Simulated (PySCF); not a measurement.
PySCF input for Ga(H)(Me)(vinyl) (C3H7Ga), SMILES C=[CH][GaH][CH3], PBE/pcSseg-1. Geometry optimised at r2SCAN-D4/def2-SVP. The structure was generated by enumeration; whether it is a known compound was not checked. Other conformers were not sampled.

```python
import numpy as np
from pyscf import gto, scf, dft
from pyscf.prop.nmr import rks as nmr

mol = gto.M(
    atom='''
    Ga   -0.30442167   -0.33718621    0.00000000
    H    -1.87077176   -0.19952973   -0.00000001
    C     0.55943018   -2.09985788   -0.00000000
    H     0.24080482   -2.67944516    0.88282639
    H     0.24080483   -2.67944515   -0.88282639
    H     1.65829510   -2.04285425   -0.00000000
    C     0.69329420    1.34218979   -0.00000000
    C     0.05324183    2.52616387   -0.00000000
    H     1.79338537    1.36565637    0.00000001
    H     0.58227460    3.48979686    0.00000001
    H    -1.04351846    2.58761881   -0.00000001
    ''',
    basis='pcSseg-1',
    charge=0,
    spin=0,
    max_memory=1600,
    verbose=3,
)
mf = dft.RKS(mol, xc='pbe')
mf.grids.level = 3
mf.conv_tol = 1e-10
mf.max_cycle = 100
mf.kernel()
n = nmr.NMR(mf)
n.verbose = 2
n.max_cycle_cphf = 60
sigma = n.kernel()
print('atom   isotropic/ppm   span/ppm')
for i, s in enumerate(sigma):
    w = np.linalg.eigvalsh((s + s.T) / 2)
    print(f'{mol.atom_symbol(i):2s}{i + 1:3d} {w.mean():14.3f} {w[2] - w[0]:11.3f}')
```

It prints:

```
converged SCF energy = -2042.67859245074
atom   isotropic/ppm   span/ppm
Ga  1       1011.446     458.673
H   2         25.084      13.920
C   3        179.858      32.621
H   4         30.928      11.032
H   5         30.928      11.032
H   6         30.597      11.257
C   7         22.080     265.283
C   8         28.447     237.718
H   9         23.981       7.267
H  10         24.151       5.604
H  11         24.681       8.030
```

Self-consistency was reached.

Cost: roughly 17 core-seconds.
